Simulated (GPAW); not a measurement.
Band structure of MgGa (C2/m, 4 atoms in the cell).

```yaml
crystal:
  lattice:
    - [5.58669, -1.48245, 0.00000]
    - [5.58669, 1.48245, 0.00000]
    - [-1.91940, 0.00000, 4.70213]
  atoms:
    - { symbol: Mg, position: [0.37770, 0.37770, 0.71049] }
    - { symbol: Mg, position: [0.62230, 0.62230, 0.28951] }
    - { symbol: Ga, position: [0.12558, 0.12558, 0.78922] }
    - { symbol: Ga, position: [0.87442, 0.87442, 0.21078] }
```

Method: PBEsol, GPAW PAW datasets PBEsol (made by gpaw-setup) (plane waves; GPAW 25.7.0).

Settings: mode = pw; ecut = 800 eV; xc = PBEsol; kpts = 7 7 4; mesh shift (steps) = 0 0 0; occupations.name = methfessel-paxton; occupations.width = 0.05 eV; occupations.order = 0; nbands = -8; convergence.density = 1e-05 e/electron; convergence.energy = 1e-05 eV/electron; symmetry.symmorphic = false; symmetry.tolerance = 0.0005; maxiter = 120.

The starting cell comes from a database of computed structures (which also holds hypothetical and non-ambient phases and stackings), without a prior relaxation at this level.

Levels in eV from the Fermi level, bands 10 to 17:
| point | 10 | 11 | 12 | 13 | 14 | 15 | 16 | 17 |
|---|---|---|---|---|---|---|---|---|
| X | -4.53 | -2.46 | -2.05 | 0.56 | 0.72 | 1.97 | 1.98 | 2.30 |
| Γ | -5.30 | -3.40 | -2.40 | -1.80 | -0.77 | -0.71 | 6.55 | 7.75 |

Bands cross the Fermi level along this path, so the cell is metallic at this level.
